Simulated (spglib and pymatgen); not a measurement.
A powder of LiCu3 is cubic.

Simulated powder pattern, Cu Kα1, λ = 1.54056 Å (kinematic, ideal powder, no thermal factors, no anomalous dispersion; the 18 strongest lines at most, above 1 %, up to 2θ = 90°):

```csv
2θ (°),I/Imax (%)
27.03,25
31.31,13
44.87,100
53.17,11
55.73,3.0
65.33,15
72.05,3.9
74.23,3.5
82.76,29
89.04,2.9
```

Q: Assign Miller indices and find the cell.

A: With 1/d² = (h² + k² + l²)/a², the values of sin²θ stand in the ratios 3 : 4 : 8 : 11 : 12 : 16 : 19 : 20 : 24 : 27. Centring F, a = b = c = 5.709 Å, α = β = γ = 90.00°. Lines: 27.03° (111), 31.31° (200), 44.87° (220), 53.17° (311), 55.73° (222), 65.33° (400), 72.05° (331), 74.23° (420), 82.76° (422), 89.04° (511)+(333). The structure behind the pattern has space group Fm-3m (No. 225); the lines alone need not fix it.

Coordinates from mp-974058 of the Materials Project (computed, not measured). Analysis: spglib and pymatgen, 0.01 Å.
